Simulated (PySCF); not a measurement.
Gas-phase reaction: 2 ZrCl3OH + 4 HOCl = 2 ZrCl4.H2O + 2 HO2 + Cl2

Method: PySCF energies plus ideal-gas RRHO corrections (1 bar). † marks an energy on the PBE0/def2-TZVP geometry and frequencies. CCSD(T) freezes the core. Open shells (unrestricted): HO2 (multiplicity 2); the rest are closed-shell singlets. B3LYP is the form with VWN-RPA correlation. Zr: scalar-relativistic def2 core potential, no spin-orbit coupling. Adducts (ZrCl4.H2O) have no counterpoise correction, and HF, PBE, BLYP, B3LYP and PBE0 lack dispersion. ZrCl3OH, ZrCl4.H2O: computed as isolated molecules; such fragments, hydroxides, amides, oligomers or adducts are transient or little studied in the gas. CCSD(T) isn't extrapolated to the basis-set limit. The harmonic model lacks anharmonicity and excited electronic states, which grow with temperature; levels with a mode under 35 cm⁻¹ are left out. Soft modes under 120 cm⁻¹ make the harmonic entropy rough for ZrCl3OH, ZrCl4.H2O.

ΔH° and ΔS° at 298 K: B3LYP/def2-TZVP† -3 kJ, -146 J/K; BLYP/def2-TZVP† 15 kJ, -146 J/K; CCSD(T)/def2-SVP† -97 kJ, -146 J/K.

Question: With the heat capacities included, give log10 K (1 bar) at 600, 800, 1400, 1800, 2000 K from B3LYP/def2-TZVP†, BLYP/def2-TZVP†, CCSD(T)/def2-SVP†.

Answer: 
| T (K) | B3LYP/def2-TZVP† | BLYP/def2-TZVP† | CCSD(T)/def2-SVP† |
|---|---|---|---|
| 600 | -7.2 | -8.8 | 0.9 |
| 800 | -7.1 | -8.3 | -1.0 |
| 1400 | -6.9 | -7.6 | -3.4 |
| 1800 | -6.7 | -7.3 | -4.0 |
| 2000 | -6.6 | -7.1 | -4.2 |
